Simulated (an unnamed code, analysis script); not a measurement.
# Fe2B: non-collinear orders

Aim: rank collinear and non-collinear patterns of moments in one cell of Fe2B.

Method: PBE, PAW set soft_1, in the unnamed code.

**What experiment says.**

For Fe2B, tetragonal CuAl2-type (quoted from earlier experiment), “Structural transformation and magnetic properties of (Fe0.7Co0.3)2B alloys doped with 5d elements: A combined first-principles and experimental study” (2021, arxiv:2104.13724) quotes earlier work: moment (total moment per 3d atom) about 1.9 μB [rounded literature value quoted in introduction; per 3d atom, temperature not stated].

The database entry behind the starting cell differs from later determinations by our own check (0.1 to 0.3 % short, probably kX units), so it need not match the best structure at ambient conditions.

## (1) Set-up

Symmetry: I4/mcm, No. 140, tetragonal system. Conventional cell: a = 5.099 Å, b = 5.099 Å, c = 4.240 Å, α = 90.00°, β = 90.00°, γ = 90.00°. Nearest to Fe lie 4 B at 2.18 Å and 3 Fe at 2.41 to 2.43 Å. Nearest to B lie 2 B at 2.12 Å and 8 Fe at 2.18 Å. Farther neighbours are not listed.

The cell of this run holds 6 atoms, 4 of them with a starting moment; values «a cell» refer to the cell of the run in question.

## (2) Two spin channels first

The work starts on two spin channels, which tell the size of the moments.

Contents of input.yaml:

```yaml
crystal:
  lattice:
    - [-2.5495, 2.5495, 2.12]
    - [2.5495, -2.5495, 2.12]
    - [2.5495, 2.5495, -2.12]
  atoms:
    - { symbol: Fe, position: [0.167, 0.667, 0.834], spin: 2.8 }
    - { symbol: Fe, position: [0.333, 0.167, 0.5], spin: 2.8 }
    - { symbol: Fe, position: [0.833, 0.333, 0.166], spin: 2.8 }
    - { symbol: Fe, position: [0.667, 0.833, 0.5], spin: 2.8 }
    - { symbol: B, position: [0.75, 0.75, 0.0] }
    - { symbol: B, position: [0.25, 0.25, 0.0] }
magnetization:
  spin_polarized: true
kpoints:
  mp_grid: { grid: [8, 8, 8] }
hamiltonian:
  xc: pbe
  pseudopotentials: { kind: paw, paw: { folder: soft_1 } }
scf:
  occupations: { method: fermi_dirac, width: 0.05 }
  max_iter: 120
  convergence: { dr2_threshold: 1.0e-08 }
  lower_state_search: "off"
output:
  write_density: true
  write_potential: true
  elf: true
  volumetric_format: npy
```

Command:

```bash
> dft run input.yaml --threads 2 --pin off --max-ram 5632MiB --backend cpu --events-out ev --progress --plain --runs-dir out
```

Numbers of over 12 decimals in the logs are rounded to 6 here.

The program printed:

```text
Engine: dft, aarch64-unknown-linux-gnu
Pseudopotentials: kind: paw
Pseudopotential: Fe, paw, valence charge 16, recommended cutoff 420 eV (normal), soft_1/Fe.paw
Pseudopotential: B, paw, valence charge 3, recommended cutoff 420 eV (normal), soft_1/B.paw
Functional definition: PBE
  parameter kappa = 0.804
  parameter beta = 0.066725
  exchange = pbe_x(kappa = kappa, mu = beta*pi^2/3)
  correlation = pbe_c(beta = beta)
Crystal: 6 atoms, lattice volume = 55.120 Å³
Basis set: ecut = 420 eV, 1039 PW (Γ)
Bands: 49, of which v1, the nominal top of the filled ones, is band 35 counted from 1 (34 counted from 0)
Symmetry: 16 space group operations
Space group: I4/mcm (ITA 140), of the structure as read, at distance tolerance 3.8e-5 Å
Magnetic group: BNS 140.541 (UNI 1201), of the structure as read, at distance tolerance 3.8e-5 Å
k-points: 59 of 512
Non-local potential: Fe, projectors of the file, l = 0: 3, l = 1: 2, l = 2: 3, l = 3: 1
Non-local potential: B, projectors of the file, l = 0: 2, l = 1: 2, l = 2: 1
PAW form: soft (Blöchl's): semilocal exchange-correlation on the pseudo side does not see the compensation charge
PAW one-centre angular grid: Fe, 590 points (default); XC on 64 Gauss nodes
PAW one-centre angular grid: B, 110 points (default); XC on 64 Gauss nodes
Initial density: superposition of atomic densities (chi_scale 0.1, normalization cell)
Starting moments: Σ|m| = 11.2 μB on 4 of 6 sites
Initial wavefunctions: pseudopotential atomic-orbital guess
Functional: x = pbe(κ = 0.804, μ = 0.219515), c = pbe(β = 0.066725)
SCF iter   1: F=—  HF=-18235.768383 eV  |F-HF|=—  |Δ(HF+E_count)|=         —  Δρ=8.66e-2 (↑8.66e-2 ↓3.61e-2)  dr2=4.55e0  dr2_m=1.07e0  M=8.617 μB ∫|m|=9.109 μB  β_m=0.30  ethr=3.10e-3  ⟨swp⟩=5.7  Hψ=18224  notcnv=0  defer=24
preconditioner: auto → Kerker (q_TF=auto, 2.839 Å⁻¹)  [metal: Δε(μ)=0.002 eV  Ē_g=8.386 eV  σ=0.050 eV  W_gap=0.01  n_scr=16 (ndim 8)  ℏωp=30.8 eV  f_vac=0.000  D(μ)=4.35/eV (n_scr^D=46)]
spin=Collinear: Kerker preconditioning applied to the charge; magnetization (m = ρ↑ − ρ↓) channel mixes plain (no charge-response kernel on spin).
SCF iter   2: F=—  HF=-18235.419599 eV  |F-HF|=—  |Δ(HF+E_count)|=   3.49e-1  Δρ=4.30e-2 (↑4.30e-2 ↓2.94e-2)  dr2=6.19e-1  dr2_m=5.48e-1  M=8.449 μB ∫|m|=9.050 μB  β_m=0.30  ethr=3.10e-3  ⟨swp⟩=2.5  Hψ=8922  notcnv=0  defer=466
SCF iter   3: F=—  HF=-18235.435082 eV  |F-HF|=—  |Δ(HF+E_count)|=   1.55e-2  Δρ=2.76e-2 (↑2.76e-2 ↓2.64e-2)  dr2=1.04e-1  dr2_m=3.43e-1  M=8.275 μB ∫|m|=8.959 μB  β_m=0.30  ethr=8.84e-4  ⟨swp⟩=2.0  Hψ=6581  notcnv=0  defer=466
SCF iter   4: F=—  HF=-18235.504041 eV  |F-HF|=—  |Δ(HF+E_count)|=   6.90e-2  Δρ=2.38e-2 (↑1.99e-2 ↓2.38e-2)  dr2=1.50e-2  dr2_m=2.39e-1  M=8.102 μB ∫|m|=8.850 μB  β_m=0.30  ethr=1.49e-4  ⟨swp⟩=3.0  Hψ=10408  notcnv=0  defer=475
SCF iter   5: F=—  HF=-18235.574065 eV  |F-HF|=—  |Δ(HF+E_count)|=   7.00e-2  Δρ=1.92e-2 (↑1.56e-2 ↓1.92e-2)  dr2=1.35e-2  dr2_m=1.51e-1  M=8.003 μB ∫|m|=8.796 μB  β_m=0.30  ethr=2.14e-5  ⟨swp⟩=2.7  Hψ=9546  notcnv=0  defer=475
SCF iter   6: F=—  HF=-18235.605186 eV  |F-HF|=—  |Δ(HF+E_count)|=   3.11e-2  Δρ=1.37e-2 (↑1.37e-2 ↓1.35e-2)  dr2=3.05e-4  dr2_m=9.37e-2  M=7.933 μB ∫|m|=8.757 μB  β_m=0.30  ethr=1.92e-5  ⟨swp⟩=2.1  Hψ=8457  notcnv=0  defer=475
SCF iter   7: F=—  HF=-18235.626010 eV  |F-HF|=—  |Δ(HF+E_count)|=   2.08e-2  Δρ=1.11e-2 (↑1.11e-2 ↓1.10e-2)  dr2=1.83e-4  dr2_m=6.13e-2  M=7.866 μB ∫|m|=8.716 μB  β_m=0.30  ethr=4.36e-7  ⟨swp⟩=2.0  Hψ=10108  notcnv=0  defer=472
SCF iter   8: F=—  HF=-18235.638095 eV  |F-HF|=—  |Δ(HF+E_count)|=   1.21e-2  Δρ=9.32e-3 (↑9.32e-3 ↓8.45e-3)  dr2=4.38e-4  dr2_m=3.98e-2  M=7.816 μB ∫|m|=8.682 μB  β_m=0.30  ethr=2.61e-7  ⟨swp⟩=2.3  Hψ=10278  notcnv=0  defer=472
Mixer restart at iter 8: flushing history
spin-set hold released at iteration 8 (site moments contracting): the magnetisation degrees of freedom join the quasi-Newton model from the next iteration; the mixer history was flushed
SCF iter   9: F=—  HF=-18235.645076 eV  |F-HF|=—  |Δ(HF+E_count)|=   6.98e-3  Δρ=7.66e-3 (↑7.66e-3 ↓6.92e-3)  dr2=2.69e-4  dr2_m=2.68e-2  M=7.771 μB ∫|m|=8.651 μB  β_m=0.49  ethr=2.61e-7  ⟨swp⟩=2.0  Hψ=9195  notcnv=0  defer=472
SCF iter  10: F=—  HF=-18235.655698 eV  |F-HF|=—  |Δ(HF+E_count)|=   1.06e-2  Δρ=2.43e-3 (↑2.04e-3 ↓2.43e-3)  dr2=1.63e-4  dr2_m=2.50e-3  M=7.621 μB ∫|m|=8.529 μB  β_m=0.82  ethr=2.61e-7  ⟨swp⟩=2.1  Hψ=10046  notcnv=0  defer=472
SCF iter  11: F=—  HF=-18235.656777 eV  |F-HF|=—  |Δ(HF+E_count)|=   1.08e-3  Δρ=1.28e-3 (↑1.28e-3 ↓3.51e-4)  dr2=9.33e-4  dr2_m=1.29e-4  M=7.553 μB ∫|m|=8.455 μB  β_m=0.68  ethr=2.33e-7  ⟨swp⟩=2.3  Hψ=9738  notcnv=0  defer=472
SCF iter  12: F=—  HF=-18235.656584 eV  |F-HF|=—  |Δ(HF+E_count)|=   1.93e-4  Δρ=5.16e-4 (↑2.32e-4 ↓5.16e-4)  dr2=1.95e-4  dr2_m=2.52e-5  M=7.545 μB ∫|m|=8.448 μB  β_m=0.65  ethr=2.33e-7  ⟨swp⟩=2.2  Hψ=10205  notcnv=0  defer=472
SCF iter  13: F=—  HF=-18235.656583 eV  |F-HF|=—  |Δ(HF+E_count)|=   1.01e-6  Δρ=1.27e-4 (↑6.11e-5 ↓1.27e-4)  dr2=2.58e-6  dr2_m=4.23e-6  M=7.540 μB ∫|m|=8.437 μB  β_m=0.82  ethr=2.33e-7  ⟨swp⟩=2.1  Hψ=7442  notcnv=0  defer=472
SCF iter  14: F=—  HF=-18235.656593 eV  |F-HF|=—  |Δ(HF+E_count)|=   1.00e-5  Δρ=3.75e-5 (↑3.75e-5 ↓1.83e-5)  dr2=3.87e-7  dr2_m=3.03e-7  M=7.538 μB ∫|m|=8.433 μB  β_m=0.84  ethr=3.69e-9  ⟨swp⟩=2.0  Hψ=9369  notcnv=0  defer=472
SCF iter  15: F=—  HF=-18235.656594 eV  |F-HF|=—  |Δ(HF+E_count)|=   2.94e-7  Δρ=7.48e-6 (↑2.18e-6 ↓7.48e-6)  dr2=1.61e-8  dr2_m=1.03e-8  M=7.537 μB ∫|m|=8.432 μB  β_m=0.92  ethr=5.53e-10  ⟨swp⟩=2.5  Hψ=9204  notcnv=0  defer=472
SCF iter  16: F=-18235.656594 eV  HF=-18235.656594 eV  |F-HF|=2.11e-10  |Δ(HF+E_count)|=   1.81e-8  Δρ=1.31e-6 (↑6.95e-7 ↓1.31e-6)  dr2=4.33e-10  dr2_m=2.98e-10  M=7.537 μB ∫|m|=8.432 μB  ethr=1.43e-11  ⟨swp⟩=7.8  Hψ=15883  notcnv=0
SCF 1 converged in 16 iterations: F = -18235.656594 eV  dr2 = 4.33e-10
  greatest PAW one-centre occupation: 1.000 electrons in one spin orbital (limit 2), on the Fe atom at site 3 (counted from 0), in its partial waves of l = 1
SCF converged after 16 iterations
Magnetization: 7.5367 μB (38.7684 up, 31.2316 down)
Absolute magnetization: 8.4321 μB (∫|ρ↑−ρ↓|, with the PAW one-centre terms)
Spin contamination: 0.1497 ħ² per cell (⟨S²⟩ above its minimum at these occupations)
Per-site moments (μB) at R_I (Å): [(1.933161, 0.897299), (1.933161, 0.897299), (1.933161, 0.897299), (1.933161, 0.897299), (-0.123538, 0.874500), (-0.123538, 0.874500)]
Free energy (F): -18235.656594 eV
Harris-Foulkes:  -18235.656594 eV  (|F-HF|=2.11e-10)
Internal energy: -18235.620056 eV  (E = F + TS)
E sigma→0 (E₀):  -18235.638325 eV
Entropy (-TS):   -0.036537 eV (-6.090 meV/atom)
Fermi energy:    18.252543 eV
--- Per-component energies (eV) ---
  E_band       = -821.839725
  E_kinetic    = 1422.235435
  E_local      = -8980.383333  (includes V_loc(G=0)·N_el)
  E_nonlocal   = 1167.382279
  E_hartree    = 3757.950172
  E_xc         = -511.246342
  E_vxc        = -650.036863  (∫ρ·V_xc dr)
  E_paw        = -5678.550340  (= ΣΔE_a)
  E_vpaw       = -1296.932251  (= ΣTr[D̂ρ^β])
  E_aug_tail   = -0.003675  (compensation charges beyond the density's cutoff)
  E_ewald      = -9413.004252
  E_smearing   = -0.036537  (= −TS)
  E_closure    = -0.000000  (closes the sum)
  Σ components = -18235.656594   (vs F -18235.656594, Δ=0.00e0)
--- Band table (eV; the first three rows and the last of 118) ---
  k-point 0 ↑: bands = [... 31 lower, 16.3928, 16.3928, 16.6277, 17.2159, 17.2159, 17.6336, 18.6150, 19.6948, ... 10 higher]
  k-point 1 ↑: bands = [... 31 lower, 16.2553, 16.3288, 16.7790, 17.2054, 17.2951, 17.6414, 18.5342, 19.1033, ... 10 higher]
  k-point 2 ↑: bands = [... 31 lower, 16.1615, 16.2530, 16.9440, 17.1564, 17.4312, 17.6565, 18.2827, 18.4968, ... 10 higher]
  k-point 58 ↓: bands = [... 31 lower, 18.2071, 18.4641, 18.4641, 19.0928, 19.5923, 19.5923, 19.6235, 19.9337, ... 10 higher]
```

Run time: 13 s. Hardware: 2 threads of Arm Neoverse V2, shared host; peak memory 0.47 GiB; 25 s of CPU time.

Spin moment in the atom's sphere by atom:

```tsv
atom	spin moment in the atom's sphere (μB)
Fe1	1.93
Fe2	1.93
Fe3	1.93
Fe4	1.93
B5	-0.12
B6	-0.12
```

Tables count atoms from 1; parts of the log count from 0.

The run ends ferromagnetic on the main sites, with smaller opposed moments on others, with a net moment of 7.54 μB a cell. Only this order was typed.

Spin density in the ab plane of the conventional cell at fractional z = 0.000, with atoms of Fe within 0.2 Å of it.

Ten even steps from '0' (0.0 e/Å³) to '9' (3.7 e/Å³), each cell a mean:
```
00002100000000
00027610000000
00027610000110
00001100002761
00000000002871
00000000000220
00000000000000
02520000000000
04951000000000
02420000142000
00000000495100
00000000253000
00000000000000
```
Columns run along a (5.1 Å), rows up along b (5.1 Å), edges of the conventional cell, whose origin can differ from the input's. Atoms in or near the plane, at fractional coordinates: Fe at (0.67, 0.17), Fe at (0.17, 0.33), Fe at (0.33, 0.83), Fe at (0.83, 0.67).

Valence density in the ab plane of the conventional cell at fractional z = 0.000, with atoms of Fe within 0.2 Å of it. It is the smooth field of the valence electrons, not physical close to the nuclei.

Values in e/Å³, 13 rows by 14 columns, each cell a mean:
```
 0  0  1  2  5  5  1  0  0  0  0  0  0  0
 0  0  1  7 21 19  4  0  0  0  0  0  0  0
 0  0  1  7 20 18  4  0  0  0  1  3  3  1
 0  0  0  1  4  4  1  0  0  1  6 19 17  4
 1  0  0  0  0  0  0  0  0  1  7 22 20  5
 0  0  0  0  0  0  0  0  0  1  2  6  5  1
 0  1  2  1  0  0  0  0  0  0  0  1  1  0
 1  7 14  8  1  0  0  0  0  0  0  0  0  0
 2 13 27 16  3  0  0  0  1  1  1  0  0  0
 1  6 12  7  1  0  0  1  5 11  6  1  0  0
 0  1  1  1  0  0  0  2 13 27 16  3  0  0
 0  0  0  0  0  0  0  1  8 15  9  2  0  0
 0  0  0  0  0  0  0  1  1  2  1  1  0  0
```
Columns run along a (5.1 Å), rows up along b (5.1 Å), edges of the conventional cell, whose origin can differ from the input's. Atoms in or near the plane, at fractional coordinates: Fe at (0.67, 0.17), Fe at (0.17, 0.33), Fe at (0.33, 0.83), Fe at (0.83, 0.67).

ELF in the ab plane of the conventional cell at fractional z = 0.000, with atoms of Fe within 0.2 Å of it. It is the smooth field of the valence electrons, not physical close to the nuclei.

Ten even steps from '0' (0.18) to '9' (0.85), each cell a mean:
```
53113211100134
32038720110002
01038720100220
01002200103872
01100013204883
11001345301331
11100355420001
14641144210111
16971021000010
03540000353000
10000101697102
42101111474114
54200011110035
```
Columns run along a (5.1 Å), rows up along b (5.1 Å), edges of the conventional cell, whose origin can differ from the input's. Atoms in or near the plane, at fractional coordinates: Fe at (0.67, 0.17), Fe at (0.17, 0.33), Fe at (0.33, 0.83), Fe at (0.83, 0.67).

## (3) Mesh refined

Levels at the Fermi energy are partly filled, so moments and energy differences can hang on the k-mesh, and the state is solved again on a denser one.

input.yaml, the sections that differ from step 2:

```yaml
crystal:
  lattice:
    - [-2.5495, 2.5495, 2.12]
    - [2.5495, -2.5495, 2.12]
    - [2.5495, 2.5495, -2.12]
  atoms:
    - { symbol: Fe, position: [0.167, 0.667, 0.834], spin: 1.93 }
    - { symbol: Fe, position: [0.333, 0.167, 0.5], spin: 1.93 }
    - { symbol: Fe, position: [0.833, 0.333, 0.166], spin: 1.93 }
    - { symbol: Fe, position: [0.667, 0.833, 0.5], spin: 1.93 }
    - { symbol: B, position: [0.75, 0.75, 0.0] }
    - { symbol: B, position: [0.25, 0.25, 0.0] }
kpoints:
  mp_grid: { grid: [12, 12, 12] }
basis:
  ecutwfc: 420.0
checkpoint:
  read: start
  write: ck
  compress: false
  write_wavefunctions: false
  write_every: 100000
# magnetization, hamiltonian, scf: as in step 2
# output: removed
```

Command:

```bash
> dft run input.yaml --threads 4 --pin off --max-ram 11264MiB --backend cpu --events-out ev --progress --plain --runs-dir out
```

The program printed:

```text
[...]
Per-site moments (μB) at R_I (Å): [(1.941575, 0.897299), (1.941575, 0.897299), (1.941575, 0.897299), (1.941575, 0.897299), (-0.123267, 0.874500), (-0.123267, 0.874500)]
Free energy (F): -18235.656488 eV
[...]
Internal energy: -18235.620313 eV  (E = F + TS)
E sigma→0 (E₀):  -18235.638400 eV
Entropy (-TS):   -0.036176 eV (-6.029 meV/atom)
Fermi energy:    18.249399 eV
[...]
[key lines of the parts left out:]
SCF converged after 6 iterations
Magnetization: 7.5714 μB (38.7857 up, 31.2143 down)
```

It took 7.7 s on 4 threads; peak memory 0.75 GiB.

Spin moment in the atom's sphere by atom:

```tsv
atom	spin moment in the atom's sphere (μB)
Fe1	1.94
Fe2	1.94
Fe3	1.94
Fe4	1.94
B5	-0.12
B6	-0.12
```

The run ends ferromagnetic on the main sites, with smaller opposed moments on others, with a net moment of 7.57 μB a cell, against 7.54 μB on the first mesh.

Signs and angles in the names of the patterns follow the order of the magnetic atoms in the input, which need not be their order in space.

In the spinor runs that follow the search for lower states is off.

## (4) Start: ferro

The parallel pattern comes first.

input.yaml, the sections that differ from step 3:

```yaml
crystal:
  lattice:
    - [-2.5495, 2.5495, 2.12]
    - [2.5495, -2.5495, 2.12]
    - [2.5495, 2.5495, -2.12]
  atoms:
    - { symbol: Fe, position: [0.167, 0.667, 0.834], spin: 1.94, spin_axis: [0.0, 0.0, 1.0] }
    - { symbol: Fe, position: [0.333, 0.167, 0.5], spin: 1.94, spin_axis: [0.0, 0.0, 1.0] }
    - { symbol: Fe, position: [0.833, 0.333, 0.166], spin: 1.94, spin_axis: [0.0, 0.0, 1.0] }
    - { symbol: Fe, position: [0.667, 0.833, 0.5], spin: 1.94, spin_axis: [0.0, 0.0, 1.0] }
    - { symbol: B, position: [0.75, 0.75, 0.0] }
    - { symbol: B, position: [0.25, 0.25, 0.0] }
magnetization:
  noncollinear: true
# kpoints, hamiltonian, scf, basis: as in step 3
# checkpoint: removed
```

Command:

```bash
> dft run input.yaml --threads 2 --pin off --max-ram 5632MiB --backend cpu --events-out ev --progress --plain --runs-dir out
```

The program printed:

```text
[...]
Crystal: 6 atoms, lattice volume = 55.120 Å³
Basis set: ecut = 420 eV, 1039 PW (Γ)
Bands: 84, of which v1, the nominal top of the filled ones, is band 70 counted from 1 (69 counted from 0)
Symmetry: 16 space group operations + 16 with time reversal
Moments: of one size on atoms that these operations exchange, one fixing the others by the rotation that the starting moments gave each, and all in one plane where the starting moments lie in one or along one axis (crystal.symmetry.detect: false holds none)
k-points: 163 of 1728
[...]
Starting moments: Σ|m| = 7.76 μB on 4 of 6 sites
[...]
SCF iter   1: F=—  HF=-18236.187581 eV  |F-HF|=—  |Δ(HF+E_count)|=         —  Δρ=9.87e-2  dr2=4.70e0  dr2_m=1.03e-1  ethr=3.10e-3  |M|=6.86e0 ∫|m|=7.22e0 μB  |m|>n=0.0e0 m-floor=0.0e0 τ_xc=0.0e0  β_m=1.00  ⟨swp⟩=5.6  Hψ=42502  notcnv=0  defer=3
[...]
spin=Noncollinear: Kerker preconditioning applied to the charge; magnetization (m_x, m_y, m_z) channels mix plain (no charge-response kernel on spin).
SCF iter   2: F=—  HF=-18235.762595 eV  |F-HF|=—  |Δ(HF+E_count)|=   4.25e-1  Δρ=3.03e-2  dr2=5.00e-1  dr2_m=7.88e-2  ethr=3.10e-3  |M|=7.01e0 ∫|m|=7.67e0 μB  |m|>n=0.0e0 m-floor=0.0e0 τ_xc=0.0e0  β_m=1.00  ⟨swp⟩=2.9  Hψ=22890  notcnv=0  defer=225
[...]
SCF iter  15: F=-18235.656488 eV  HF=-18235.656488 eV  |F-HF|=1.27e-10  |Δ(HF+E_count)|=   1.74e-8  Δρ=1.83e-6  dr2=1.26e-9  dr2_m=3.34e-10  ethr=1.43e-11  |M|=7.57e0 ∫|m|=8.47e0 μB  |m|>n=0.0e0 m-floor=0.0e0 τ_xc=0.0e0  ⟨swp⟩=3.0  Hψ=33561  notcnv=0
SCF 1 converged in 15 iterations: F = -18235.656488 eV  dr2 = 1.26e-9
[...]
SCF converged after 15 iterations
Stability not checked: this state was not tested for a lower state beside it, because this non-collinear magnet's GGA is evaluated by the locally collinear projection, under which the energy is not smooth in the magnetisation (locally_collinear_gga; see scf.lower_state_search)
Magnetization: |M| = 7.5714 μB,  M = (+0.0000, +0.0000, +7.5714) μB
Absolute magnetization: 8.4673 μB (∫|m|, with the PAW one-centre terms)
Moment direction: held on its axis by an average over the rotations of spin about it
  site 0: m = (+0.0000, +0.0000, +1.9416) μB, |m| = 1.9416 μB  (R = 0.90 Å)
  site 1: m = (+0.0000, +0.0000, +1.9416) μB, |m| = 1.9416 μB  (R = 0.90 Å)
  site 2: m = (+0.0000, +0.0000, +1.9416) μB, |m| = 1.9416 μB  (R = 0.90 Å)
  site 3: m = (+0.0000, +0.0000, +1.9416) μB, |m| = 1.9416 μB  (R = 0.90 Å)
  site 4: m = (+0.0000, +0.0000, -0.1233) μB, |m| = 0.1233 μB  (R = 0.87 Å)
  site 5: m = (+0.0000, +0.0000, -0.1233) μB, |m| = 0.1233 μB  (R = 0.87 Å)
Free energy (F): -18235.656488 eV
[...]
Internal energy: -18235.620313 eV  (E = F + TS)
E sigma→0 (E₀):  -18235.638401 eV
Entropy (-TS):   -0.036175 eV (-6.029 meV/atom)
Fermi energy:    18.249407 eV
[...]
```

Wall time 1.9 min (2 threads); peak memory 1.3 GiB.

It ends ferromagnetic; the largest site carries 1.94 μB.

Spin moment in the atom's sphere by atom:

```tsv
atom	x (μB)	y (μB)	z (μB)	size
Fe1	0.00	0.00	1.94	1.94
Fe2	0.00	0.00	1.94	1.94
Fe3	0.00	0.00	1.94	1.94
Fe4	0.00	0.00	1.94	1.94
B5	0.00	0.00	-0.12	0.12
B6	0.00	0.00	-0.12	0.12
```

## (5) Start: 90 degrees in a plane

A symmetric pattern; a run keeps it where it is stationary.

input.yaml, the sections that differ from step 4:

```yaml
crystal:
  lattice:
    - [-2.5495, 2.5495, 2.12]
    - [2.5495, -2.5495, 2.12]
    - [2.5495, 2.5495, -2.12]
  atoms:
    - { symbol: Fe, position: [0.167, 0.667, 0.834], spin: 1.94, spin_axis: [1.0, 0.0, 0.0] }
    - { symbol: Fe, position: [0.333, 0.167, 0.5], spin: 1.94, spin_axis: [0.0, 1.0, 0.0] }
    - { symbol: Fe, position: [0.833, 0.333, 0.166], spin: 1.94, spin_axis: [-1.0, 0.0, 0.0] }
    - { symbol: Fe, position: [0.667, 0.833, 0.5], spin: 1.94, spin_axis: [0.0, -1.0, 0.0] }
    - { symbol: B, position: [0.75, 0.75, 0.0] }
    - { symbol: B, position: [0.25, 0.25, 0.0] }
output:
  write_density: true
  write_potential: true
  elf: true
  volumetric_format: npy
# kpoints, hamiltonian, scf, basis, magnetization: as in step 4
```

The program printed:

```text
[...]
Crystal: 6 atoms, lattice volume = 55.120 Å³
Basis set: ecut = 420 eV, 1039 PW (Γ)
Bands: 84, of which v1, the nominal top of the filled ones, is band 70 counted from 1 (69 counted from 0)
Symmetry: 16 space group operations + 16 with time reversal
[...]
k-points: 163 of 1728
[...]
Starting moments: Σ|m| = 7.76 μB on 4 of 6 sites
[...]
k-point 0: bands = [... 66 lower, 17.8630, 17.8630, 18.1736, 18.1736, 18.2405, 18.2405, 18.5317, 18.5317, ... 10 higher]
  k-point 1: bands = [... 66 lower, 17.9085, 17.9085, 18.1751, 18.1751, 18.2764, 18.2764, 18.5375, 18.5375, ... 10 higher]
  k-point 2: bands = [... 66 lower, 18.0027, 18.0027, 18.1631, 18.1631, 18.3718, 18.3718, 18.5533, 18.5533, ... 10 higher]
  k-point 162: bands = [... 66 lower, 17.5239, 17.5239, 18.0342, 18.0342, 18.3568, 18.3568, 18.3681, 18.3681, ... 10 higher]
[key lines of the parts left out:]
SCF converged after 28 iterations
Magnetization: |M| = 0.0000 μB,  M = (+0.0000, -0.0000, -0.0000) μB
Free energy (F): -18234.770474 eV
Fermi energy:    18.187534 eV
```

The job ended after 3.9 min (2 threads; peak memory 1.3 GiB).

It ends coplanar compensated; the largest site carries 0.759 μB.

Spin moment in the atom's sphere by atom:

```tsv
atom	x (μB)	y (μB)	z (μB)	size
Fe1	0.759	0.000	0.000	0.759
Fe2	0.000	0.759	0.000	0.759
Fe3	-0.759	0.000	0.000	0.759
Fe4	0.000	-0.759	0.000	0.759
B5	0.000	0.000	0.000	0.000
B6	0.000	0.000	0.000	0.000
```

(Part 1 of 2 ends here.)

[Logs and program files are shortened in this print: banners, set-up blocks, solver, clock and traceback lines can be left out without a mark of their own.]

[Logs are printed without paths, hosts, clocks, repeated set-up lines and the standing remarks that a program may print on its own settings, such as how far it seeks lower states.]

[Hosts, paths, dates, database ids (printed as entryN), source tags and the programs' standing remarks are cut or masked in the printed files.]
